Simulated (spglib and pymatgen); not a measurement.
**Sr2LiFe2N3 in C2/c**

Space group C2/c (No. 15); a = 6.539 Å, b = 11.257 Å, c = 6.551 Å, α = γ = 90.00°, β = 92.19°

```
atom  site  symmetry       x       y       z
----  ----  --------  ------  ------  ------
Li      4e         2  0.0000  0.1928  0.7500
Sr      8f         1  0.2477  0.0704  0.4007
Fe      8f         1  0.1321  0.2965  0.1031
N       4e         2  0.0000  0.4104  0.2500
N       8f         1  0.1405  0.1404  0.0159
```

Task: Describe the stacking of atomic layers parallel to (100) and the surface mesh of an ideal cut.

Result: Surface mesh 6.551 Å × 11.257 Å, angle 90.0°, area 73.75 Å². The stacking repeats (up to a lateral shift) every 3.267 Å. Layers (atoms within 0.1 Å grouped), per mesh:

```csv
layer,height (Å),atoms,gap to next (Å)
1,0.03,Fe2 N2,0.74
2,0.77,Sr4,0.74
3,1.51,N2 Fe2,0.89
4,2.40,Li2 N2,0.89
```

The structure is the DFT-relaxed one (GGA, GGA+U or r2SCAN) of Materials Project entry mp-8923. (spglib and pymatgen; tolerance 0.01 Å.)
